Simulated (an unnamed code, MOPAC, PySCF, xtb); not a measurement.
Complex: FH2Sb (SMILES [F][SbH2]) (first 4 atoms) with FH2Sb (SMILES [F][SbH2]); geometry from B3LYP-D3(BJ)/def2-TZVP, rigid monomers moved along the line of their centres of mass till F1···Sb6 is 2.63 Å.
(charge 0, multiplicity 1):
```xyz
8

F      1.004    -0.029     0.913
Sb    -0.707    -0.009    -0.048
H     -1.148    -1.595     0.441
H      0.040    -0.657    -1.468
F     -1.075     0.141     2.553
Sb     0.601    -0.224     3.505
H      0.722    -1.841     2.941
H     -0.266    -0.776     4.897
```

Monomers are frozen at their geometry in the pair; levels with a basis set take the counterpoise correction. Rows marked so take none.

Rows in STO-3G carry no dispersion term and start afresh at each structure; the Pople sets are all-electron and without relativity. The state reached by PM7 isn't checked; PM7 holds dispersion and hydrogen-bond terms.

Codes used: the unnamed code with Gaussian orbitals; MOPAC for PM7 (differences of heats of formation); PySCF for STO-3G rows, the dispersion terms; xtb for the GFN methods. Values without a source in brackets are computed. In def2 rows elements past Kr take small-core potentials, without spin–orbit coupling.

Question: One of these levels gives -591.6 meV for the interaction energy. Name it.
(A) PM7
(B) r2SCAN-D4/def2-TZVPPD
(C) HF/STO-3G (no counterpoise)
(D) GFN1-xTB

Answer: D, GFN1-xTB. The others give 169.7 (PM7), -127.4 (HF/STO-3G (no counterpoise)), -284.7 (r2SCAN-D4/def2-TZVPPD)
